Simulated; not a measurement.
# Phonons of ZrZn in the Bh ordering, part 3 of 3

Question: is the lattice of ZrZn in the Bh ordering stable, and if so, what are its coupling constant and resistivity?

DFT LDA, scalar-relativistic, plane waves, PAW.

So far, highest frequency, solved or plainly interpolated (cm⁻¹): step 5 (lattice stability: q 2×2×1, k 6×6×3) 209. Also lowest on path (cm⁻¹): step 5 -130. The relaxed cell has a = 2.885, c = 4.876 Å (conventional setting).

The structure was built from a prototype and need not be the compound's stable phase.

## 6. Lattice stability: q 3×3×2, k 9×9×4

An imaginary mode on so few k-points may come from the sampling, so the phonons are repeated with another q and k mesh.

The input, input.yaml:

```yaml
crystal:
  lattice:
    - [2.8846856546, 0.0, 0.0]
    - [-1.4423428273, 2.4982110588, 0.0]
    - [0.0, 0.0, 4.8757304589]
  atoms:
    - { symbol: Zn, position: [0.3333333333, 0.6666666667, 0.25] }
    - { symbol: Zr, position: [0.6666666667, 0.3333333333, 0.75] }
kpoints:
  mp_grid: { grid: [9, 9, 4] }
hamiltonian:
  xc: lda
scf:
  occupations: { method: methfessel_paxton, width: 0.2 }
output:
  eigenvalues: true
phonons:
  method: dfpt
  qmesh: [3, 3, 2]
  temperatures: { t_max: 1000, t_step: 50 }
  qpath:
    path:
      - [[0.0, 0.0, 0.0], [0.5, 0.0, 0.0], [0.33333333, 0.33333333, 0.0], [0.0, 0.0, 0.0], [0.0, 0.0, 0.5], [0.5, 0.0, 0.5], [0.33333333, 0.33333333, 0.5], [0.0, 0.0, 0.5]]
      - [[0.5, 0.0, 0.5], [0.5, 0.0, 0.0]]
      - [[0.33333333, 0.33333333, 0.5], [0.33333333, 0.33333333, 0.0]]
    npoints: 10
```

On the command line:

```bash
$ dft run input.yaml --threads 4 --pin off --max-ram 8192MiB --backend cpu --events-out ev --progress --plain --runs-dir out
```

Numbers of over 12 decimals in the logs are rounded to 6 here.

Output:

```text
Warning: phonons: the dynamical matrix that this run interpolates holds no multipole term above the dipole-dipole one, and a site of this crystal is no centre of inversion, so its interpolated transverse optical and acoustic branches and sound speeds can stay off near Gamma, and the density of states and the thermodynamics with them. What a run solves at a wave vector of phonons.qpoints, Gamma apart, where the deck admits one, is free of this, and under fd what a larger phonons.supercell samples
[...]
Crystal: 2 atoms, lattice volume = 35.137 Å³
Basis set: ecut = 420 eV, 701 PW (Γ), exchange–correlation on 40×40×72 points (8 copies of the dense FFT grid, shifted against one another)
Bands: 16, of which v1, the nominal top of the filled ones, is band 12 counted from 1 (11 counted from 0)
Symmetry: 12 space group operations
k-points: 36 of 324 (time reversal used)
[...]
SCF iter   1: F=—  HF=-7323.836494 eV  |F-HF|=—  |Δ(HF+E_count)|=         —  Δρ=6.98e-3  dr2=2.06e-2  ethr=1.77e-3  ⟨swp⟩=5.0  Hψ=2694  notcnv=0
[...]
SCF iter   9: F=-7323.829749 eV  HF=-7323.829749 eV  |F-HF|=2.73e-12  |Δ(HF+E_count)|=  1.27e-11  S|Δr|=    0.00e0  Δρ=1.24e-7  dr2=2.62e-12  ethr=1.00e-12  ⟨swp⟩=5.0  Hψ=2470  notcnv=0
SCF 1 converged in 9 iterations: F = -7323.829749 eV  dr2 = 2.62e-12
[...]
SCF iter   1: F=—  HF=-7323.829748 eV  |F-HF|=—  |Δ(HF+E_count)|=         —  Δρ=2.02e-6  dr2=8.58e-10  ethr=2.31e-7  ⟨swp⟩=2.6  Hψ=4062  notcnv=0
eigensolver tolerance schedule: the retry pair's looser diagonalisation over-reported the residual by 64621.58 of it (diagonalisation noise at an unbounded share of the residual, at the tolerance the schedule requests for it); recorded, not acted on — ethr = c·dr2/N_el stays at c = 1.0e-1
[...]
SCF iter   2: F=—  HF=-7323.829749 eV  |F-HF|=—  |Δ(HF+E_count)|=   3.11e-7  S|Δr|=    0.00e0  Δρ=3.30e-6  dr2=2.93e-9  ethr=3.58e-12  ⟨swp⟩=3.1  Hψ=1428  notcnv=0
[...]
SCF iter   7: F=-7323.829749 eV  HF=-7323.829749 eV  |F-HF|=3.64e-12  |Δ(HF+E_count)|=  2.73e-12  S|Δr|=    0.00e0  Δρ=1.02e-7  dr2=2.10e-12  ethr=1.00e-12  ⟨swp⟩=2.2  Hψ=1026  notcnv=0
SCF 2 converged in 7 iterations: F = -7323.829749 eV  dr2 = 2.10e-12
[...]
SCF converged after 9 iterations
[...]
Free energy (F): -7323.829749 eV
[...]
Internal energy: -7323.833289 eV  (E = F + TS)
E sigma→0 (E₀):  -7323.830634 eV
Entropy (-TS):   0.003541 eV (1.770 meV/atom)
Fermi energy:    13.636889 eV
[...]
--- Band table (eV; the first three rows and the last of 36) ---
  k-point 0: bands = [... 8 lower, 6.7687, 6.7687, 10.9445, 13.0879, 15.0479, 15.0479, 18.4960, 18.4960]
  k-point 1: bands = [... 8 lower, 6.7690, 6.7690, 10.1168, 12.7305, 15.0782, 15.0782, 18.4485, 18.4485]
  k-point 2: bands = [... 8 lower, 6.7691, 7.1061, 8.9153, 12.5548, 15.1094, 15.1094, 18.4005, 18.4005]
  k-point 35: bands = [... 8 lower, 6.5707, 11.6245, 12.1558, 13.5988, 14.2066, 15.2201, 16.3759, 18.8982]
[...]
ASR residual: 3.396e-5 → 0.000e0 eV/Å²; symmetrization residual: 3.285e-6 eV/Å²
  ASR residual per site (eV/Å²): 2.40e-5 3.40e-5
  Γ frequencies (cm⁻¹): 0.00 0.00 0.00 109.44 109.44 213.16
--- Phonons (arbitrary-q DFPT): 6 irreducible q on the 3×3×2 mesh ---
[...]
q = [0.0000, 0.0000, -0.5000] (star 1, 4 solved perturbations in 222 linear systems a pass and spin channel, the states on 75 of 324 k-point pairs; hermiticity 7.37e-13, symmetrization 5.42e-13): 74.78 74.78 79.28 79.28 155.06 167.67
[...]
interpolated dispersion: 93 rows × 6 modes
[...]
```

Wall time 42 s (4 threads of Arm Neoverse V2, shared host); peak memory 0.58 GiB.

Numbers from this step:

- share of imaginary modes in the plain interpolation between solved wavevectors: 0.001
- highest frequency, solved or plainly interpolated: 234.6 cm⁻¹

Solved on the 3×3×2 mesh alone; all other wavevectors are interpolated. Phonon branches along the path, in cm⁻¹:

```csv
point,branch 1,branch 2,branch 3,branch 4,branch 5,branch 6
Γ,0,0,0,109,109,213
halfway,47,74,92,122,169,203
M,46,104,133,137,185,221
halfway,63,102,148,148,184,210
K,71,102,162,174,181,188
halfway,64,88,89,130,178,201
Γ,0,0,0,109,109,213
halfway,42,42,91,101,101,201
A,75,75,79,79,155,168
halfway,68,75,115,148,159,192
L,60,80,128,154,166,235
halfway,30,100,137,160,168,221
H,-17,110,142,170,179,199
halfway,56,85,125,152,161,198
A,75,75,79,79,155,168
jump to L,60,80,128,154,166,235
halfway,64,82,131,146,176,228
M,46,104,133,137,185,221
jump to H,-17,110,142,170,179,199
halfway,52,106,148,174,184,190
K,71,102,162,174,181,188
```

The phonon branches as a text plot (rows in cm⁻¹):

```
    229 |                                ****            ***
    219 |       ***                     *    *              *
    208 |****  *   *       ******      *      * ****
    198 |    **     * *****      *             *    *        **
    187 |    * ***** *****                           *      * ***
    177 |           **    *       *  **       ***         ** ****
    166 |           ***            **   ************  ****   *
    156 |           * **   *       **********     ********     **
    145 |   *     **   **         *           ***    *    ** **
    135 |  *   ****     *** *         *     **   ***      ***
    124 |    ***           *         * *****        *    *
    114 |****            *  ***                **    *       *
    103 |     **********       ***  * *      **  *    *     * ***
     93 |    *          ***      *   *      *     **  *    *
     82 |   *              *      ***    ***        *****
     72 |  *        ****** **   * * *****             * ***     *
     61 |   *      *      **           *****         *   *     *
     51 | *  ******         *    *                  *      **
     40 |  **               *  *            *      *          *
     30 |**                  *  *                 *
     19 |                    * *             *   *
      9 |*
     -2 |                     *
    -12 |                                     ***            *
         Γ      M    K        Γ   A       L    H       A|L M|H  K
```

Lowest modes at the softest wavevector of the mesh. The modes at q = (0.333, 0.333, 0.500) (shares of kinetic energy by element, %) (negative means imaginary):

```csv
mode,frequency (cm⁻¹),Zn %,Zr %
1,-17.3,77,23
2,110.3,100,0
3,141.5,65,35
4,169.5,23,77
5,179.1,0,100
6,198.8,35,65
```

Displacements in mode 1 (-17.3 cm⁻¹), the largest set to 1, in the home cell (x, y, z of the real part, then of the imaginary part):
```
Zn1 -0.87  0.50  0.00 -0.50 -0.87  0.00
Zr2  0.00  0.00 -0.66  0.00  0.00  0.00
```

Displacements in mode 3 (141.5 cm⁻¹), the largest set to 1, in the home cell (x, y, z of the real part, then of the imaginary part):
```
Zn1  0.00  0.00 -1.00  0.00  0.00  0.00
Zr2 -0.38  0.22  0.00  0.22  0.38  0.00
```

The modes has structure finer than the step of the table below, so its rows give means over 10 cm⁻¹, whole bins alone (the curve runs from -23 to 251 cm⁻¹). Peaks (cm⁻¹: height): Zn 61.5: 0.0486, 99.4: 0.0356, 142.4: 0.0182, 185.5: 0.0116, 201.0: 0.0158; Zr 61.5: 0.00958, 130.4: 0.0408, 166.6: 0.0283, 201.0: 0.0276.

Phonopy on the run's constants, 21x21x11 mesh, Gaussian sigma 2.0 cm⁻¹. The modes by wavenumber; means over each step; values in 1/cm⁻¹/cell:

```csv
wavenumber (cm⁻¹),Zn,Zr
-10,3.6e-4,1.1e-4
0,9.9e-5,5.7e-5
10,4.3e-4,2.3e-4
20,0.00113,6.5e-4
30,0.00338,0.00168
40,0.00640,0.00302
50,0.0196,0.00615
60,0.0406,0.00860
70,0.0274,0.00560
80,0.0235,0.00422
90,0.0241,0.00481
100,0.0298,0.00657
110,0.0117,0.0113
120,0.00857,0.0186
130,0.0124,0.0366
140,0.0169,0.0270
150,0.0157,0.0187
160,0.00723,0.0177
170,0.00882,0.0265
180,0.0103,0.0222
190,0.00876,0.0133
200,0.0129,0.0222
210,0.00721,0.0237
220,0.00181,0.0147
230,7.3e-4,0.00566
240,2.6e-5,2.0e-4
```

No LO-TO term; unit eigenvectors of the mass-weighted matrix. Modes at Γ, with each element's share of the kinetic energy:

```csv
mode,frequency (cm⁻¹),symmetry,Zn %,Zr %
1,0.0,unnamed,42,58
2,0.0,unnamed,42,58
3,0.0,unnamed,42,58
4,109.4,E',58,42
5,109.4,E',58,42
6,213.2,A2'',58,42
```

Displacements in mode 5 (109.4 cm⁻¹), the largest set to 1:
```
Zn1  1.00  0.00  0.00
Zr2 -0.72  0.00  0.00
```

Displacements in mode 6 (213.2 cm⁻¹), the largest set to 1:
```
Zn1  0.00  0.00  1.00
Zr2  0.00  0.00 -0.72
```

Among the solved wavevectors the lowest mode, translations apart, is -17.3 cm⁻¹, imaginary.

## 7. Electron–phonon run: q 3×3×2, k 9×9×4, scattering 12×12×8

Phonons, couplings and the Boltzmann equation in one run.

Edit input.yaml of step 6 so:

```diff
@@ -26 +26,4 @@
     npoints: 10
+  electrical_resistivity:
+    mesh: [12, 12, 8]
+    temperatures: [20.0, 50.0, 77.0, 100.0, 150.0, 200.0, 300.0, 400.0, 600.0, 800.0]
```

Output:

```text
[the first part of the log is left out]
  E_vxc        = -247.000726  (∫ρ·V_xc dr)
  E_paw        = -4601.641472  (= ΣΔE_a)
  E_vpaw       = -475.042047  (= ΣTr[D̂ρ^β])
  E_aug_tail   = -0.000339  (compensation charges beyond the density's cutoff)
  E_ewald      = -2303.328161
  E_core_change = 1.927542  (= ΣΔE_core)
  E_smearing   = 0.003541  (= −TS)
  E_closure    = -0.000000  (closes the sum)
  Σ components = -7323.829749   (vs F -7323.829749, Δ=0.00e0)
--- Band table (eV; the first three rows and the last of 36) ---
  k-point 0: bands = ["-34.7415", "-12.9052", "-11.8625", "-11.8625", "5.3313", "6.3167", "6.4967", "6.4967", "6.7687", "6.7687", "10.9445", "13.0879", "15.0479", "15.0479", "18.4960", "18.4960"]
  k-point 1: bands = ["-34.7413", "-12.9147", "-11.8625", "-11.8625", "5.6562", "6.4937", "6.4937", "6.5030", "6.7690", "6.7690", "10.1168", "12.7305", "15.0782", "15.0782", "18.4485", "18.4485"]
  k-point 2: bands = ["-34.7411", "-12.9242", "-11.8624", "-11.8624", "5.8979", "6.4908", "6.4908", "6.7691", "6.7691", "7.1061", "8.9153", "12.5548", "15.1094", "15.1094", "18.4005", "18.4005"]
  k-point 35: bands = ["-34.3822", "-13.1742", "-13.1700", "-12.5351", "6.4081", "6.4676", "6.5392", "6.5425", "6.5707", "11.6245", "12.1558", "13.5988", "14.2066", "15.2201", "16.3759", "18.8982"]
--- Phonons (Γ-DFPT): 4 representative perturbations + reference (Σ response iterations 19) ---
  ASR residual: 4.798e-5 → 0.000e0 eV/Å²; symmetrization residual: 2.481e-7 eV/Å²
  ASR residual per site (eV/Å²): 4.80e-5 2.58e-5
  Γ frequencies (cm⁻¹): 0.00 0.00 0.00 109.44 109.44 213.16
--- Phonons (arbitrary-q DFPT): 6 irreducible q on the 3×3×2 mesh ---
  q = [0.0000, 0.0000, 0.0000] (star 1, of the zone-centre solve; hermiticity 7.80e-8, symmetrization 1.14e-12): 0.00 0.00 0.00 109.44 109.44 213.16
  q = [0.0000, 0.0000, -0.5000] (star 1, 4 solved perturbations in 222 linear systems a pass and spin channel, the states on 75 of 324 k-point pairs; hermiticity 3.87e-13, symmetrization 5.42e-13): 74.78 74.78 79.28 79.28 155.06 167.67
  q = [0.0000, 0.3333, 0.0000] (star 6, 6 solved perturbations on 135 of 324 k-point pairs; hermiticity 4.41e-8, symmetrization 2.44e-11): 48.17 99.21 102.91 127.82 196.75 197.02
  q = [0.0000, 0.3333, -0.5000] (star 6, 6 solved perturbations on 135 of 324 k-point pairs; hermiticity 1.27e-8, symmetrization 5.32e-10): 63.77 76.44 123.65 152.86 162.18 214.40
  q = [0.3333, 0.3333, 0.0000] (star 2, 4 solved perturbations in 384 linear systems a pass and spin channel, the states on 135 of 324 k-point pairs; hermiticity 6.21e-6, symmetrization 2.29e-6): 70.67 101.48 162.44 174.54 180.77 188.16
  q = [0.3333, 0.3333, -0.5000] (star 2, 4 solved perturbations in 384 linear systems a pass and spin channel, the states on 135 of 324 k-point pairs; hermiticity 5.56e-6, symmetrization 1.54e-6): -17.35 110.33 141.47 169.51 179.10 198.75
  sum rule: each row above includes the acoustic sum rule's correction from the zone centre's row sums; it moved no ω² by more than (0.45 cm⁻¹)²
  mesh force constants: q→R imaginary residual 0.00e0; ASR residual 4.798e-5 → 0.000e0 eV/Å²; symmetrization residual 5.329e-15 eV/Å²
  interpolated dispersion: 93 rows × 6 modes
  density of states and harmonic sums: on the 27×27×14 q-mesh, interpolated from the force constants of a 3×3×2 supercell (no non-analytic term)
  largest difference from the sums on the solved wave vectors: F 6.69e-2 eV, S 9.05e-5 and C_V 2.36e-5 eV/K
  zero-point energy: 0.048202 eV/cell   skipped modes (ω ≤ 0): 8, of them read as no rigid motion or as one in doubt: 5 (3.723e-3 modes/cell left out, lowest -17.35 cm⁻¹)   left out of the sums: 6.70e-4 of the cell's modes: C_V's classical limit lies that fraction below 3 k_B per atom; for a crystal, a wire or a layer, F and S can be off by more, and a phonons.interpolated_qmesh denser along its periods is the remedy for the sampling
Error: electrical resistivity: the mode of lowest frequency at the wavevector [0.3333, 0.3333, -0.5000] is imaginary, -17.35 cm⁻¹ (written negative): the force constants describe an unstable lattice; relax the structure, enlarge phonons.supercell (under dfpt, kpoints.mp_grid), or, with a block electrical_resistivity or superconductivity, name a file of force constants under which the crystal is stable (phonons.electron_phonon_force_constants)
The harmonic force constants that this run solved are whole in <dir>
```

Elapsed: 54 s, on 4 threads; peak memory 0.61 GiB.

The run ended with an error.

The program's message: “electrical resistivity: the mode of lowest frequency at the wavevector [0.3333, 0.3333, -0.5000] is imaginary, -17.35 cm⁻¹ (written negative): the force constants describe an unstable lattice; relax t …”

The run stops because a mode is imaginary on the scattering mesh, where no scattering rate is defined; denser k meshes, other smearings and, between solved wavevectors, finer q meshes show whether the instability is real.

## 8. Summary of results

* phonon run of the rows without a label of their own: LDA, q 3×3×2, k 9×9×4
* softest mode on the q mesh: -17.3 cm⁻¹ at q = (0.333, 0.333, 0.5)
* highest frequency, solved or plainly interpolated: 235 cm⁻¹

**Reading.** The lattice is dynamically unstable at this level: a mode at q = (0.333, 0.333, 0.5) is imaginary, 17.3i cm⁻¹, so no harmonic coupling constant or resistivity is defined for this structure. These meshes are coarse, and single modes of a metal can move by tens of cm⁻¹ with the k mesh. The coarser mesh found an imaginary mode at another wavevector, which this mesh lacks. The structure was built by hand as an ordered model, and its stability against other phases was not tested.

[Logs are printed without paths, hosts, clocks, repeated set-up lines and the standing remarks that a program may print on its own settings, such as how far it seeks lower states.]

[Hosts, paths, dates, database ids (printed as entryN), source tags and the programs' standing remarks are cut or masked in the printed files.]
